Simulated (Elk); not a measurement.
Elk 10.2.4, DFT, PBE, spin-polarised, all-electron FP-LAPW, Elk's shipped species files: a generated cell (prototype structure at a guessed volume, not a measured phase) of GdAg (space group P1 as run), 2 atoms, spin-polarised from a ferromagnetic start. Basis and mesh were picked for this test and aren't claimed converged.

```
Quantity                                                           Value
---------------------------------------  -------------------------------
cell                                     3.77, 3.77, 3.77 Å; 90, 90, 90°
task                                                        ground state
xctype                                                                20
spinpol                                                             true
reducebf                                                             0.5
swidth                                                     0.004 Hartree
k mesh (ngridk)                                                    6×6×6
maxscl                                                               100
rgkmax                                                       7 (default)
empty states an atom (nempty)                                4 (default)
epspot (Hartree)                                         1e-06 (default)
epsengy (Hartree)                                       0.0001 (default)
k-points after symmetry (for each spin)                              216
largest matrix size                                                  157
valence states                                                        54
```

One run each.

All on 4 threads, 1 BLAS thread. Base settings, kept where nothing else is said: mixtype = 3 (default), mixsdb = 5 (default), broydpm = [0.4, 0.15] (default), tefvit = false (default) (beta0, autolinengy not set). The settings tried:
- broydpm = [0.2, 0.15]
- mixsdb = 3
- broydpm = [0.05, 0.15]
- broydpm = [0.4, 0.01]
- the base settings
- broydpm = [0.7, 0.15]
- mixtype = 0, beta0 = 0.1
- mixsdb = 8
- broydpm = [0.4, 0.5]
- mixtype = 1, beta0 = 0.1
- mixtype = 0, beta0 = 0.3
- mixsdb = 2
- mixtype = 1, beta0 = 0.01
- broydpm = [0.1, 0.15]
- mixtype = 1, beta0 = 0.05 (default)
- autolinengy = true
- mixsdb = 12
- mixsdb = 20
- tefvit = true

Q: Which settings need the fewest self-consistent loops, which the most, and do any fail to converge?

A: Fewest self-consistent loops, with those close behind: broydpm = [0.4, 0.5] (25); mixsdb = 3 (27); broydpm = [0.7, 0.15] (28). Most among those that reach the base run's result: mixtype = 1, beta0 = 0.01 (81). No convergence: mixtype = 0, beta0 = 0.1 (without self-consistency in 100 loops); mixtype = 0, beta0 = 0.3 (without self-consistency in 100 loops); broydpm = [0.05, 0.15] (without self-consistency in 100 loops); tefvit = true (without self-consistency in 100 loops). Converged, but to another result than the base run: mixtype = 1, beta0 = 0.1 (off by energy 2.9 meV/atom, site moment sizes under 0.001 μB; the energy is the higher one); autolinengy = true (off by energy 29 meV/atom, site moment sizes 0.0025 μB; the energy is the higher one).

```tsv
setting	self-consistent loops	end
broydpm = [0.4, 0.5]	25	converged
mixsdb = 3	27	converged
broydpm = [0.7, 0.15]	28	converged
mixsdb = 2	29	converged
the base settings	30	converged
autolinengy = true	32	other result
mixsdb = 8	34	converged
mixsdb = 20	37	converged
broydpm = [0.2, 0.15]	38	converged
mixsdb = 12	39	converged
broydpm = [0.1, 0.15]	50	converged
mixtype = 1, beta0 = 0.05 (default)	54	converged
mixtype = 1, beta0 = 0.1	55	other result
broydpm = [0.4, 0.01]	67	converged
mixtype = 1, beta0 = 0.01	81	converged
mixtype = 0, beta0 = 0.1	100	not converged
mixtype = 0, beta0 = 0.3	100	not converged
broydpm = [0.05, 0.15]	100	not converged
tefvit = true	100	not converged
```

An iteration's cost differs between solvers, so these counts don't give the time.
